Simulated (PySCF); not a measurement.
# Worked example: chemical shift, span and skew from a shielding tensor

C4H6N2, SMILES C/N=C(\C)C#N. Atoms are numbered in the order given.

```xyz
12

C      1.9052    -1.0732    -0.3568
N      1.1325     0.0944    -0.0350
C     -0.1352    -0.0048     0.0062
C     -0.9510    -1.2428    -0.2511
C     -0.8731     1.2005     0.3346
N     -1.5026     2.1381     0.5927
H      1.7340    -1.8924     0.3655
H      2.9755    -0.8279    -0.3484
H      1.6514    -1.4710    -1.3565
H     -2.0258    -1.0541    -0.1441
H     -0.7584    -1.6188    -1.2688
H     -0.6610    -2.0410     0.4510
```
Charge 0, spin multiplicity 1.

Geometry: PBE0-D3(BJ)/def2-SVP. A frequency run showed that this geometry is not a minimum. The structure was generated by enumeration; whether it is a known compound was not checked.

GIAO shieldings from KT2/pcSseg-1 (PySCF), non-relativistic, no solvent. The symmetric part of the tensor of C4 has the principal values 147.3, 164.0, 181.0 ppm. The same nucleus in TMS has σ = 185.1 ppm at this level (PySCF, at its B3LYP-D3(BJ)/def2-TZVP geometry).

### Question
Work out the isotropic shielding, the ¹³C shift against TMS, the span and the skew.

### Answer

σ(iso) = (σ11 + σ22 + σ33)/3 = 164.1 ppm. δ = σ(ref) − σ(iso) = 185.1 − (164.1) = 21.0 ppm.
Span Ω = σ33 − σ11 = 33.7 ppm. Skew κ = 3(σ(iso) − σ22)/Ω = 0.01. Tumbling in solution averages the tensor to δ; in a static solid the shielding alone would spread this spin-1/2 line over Ω.
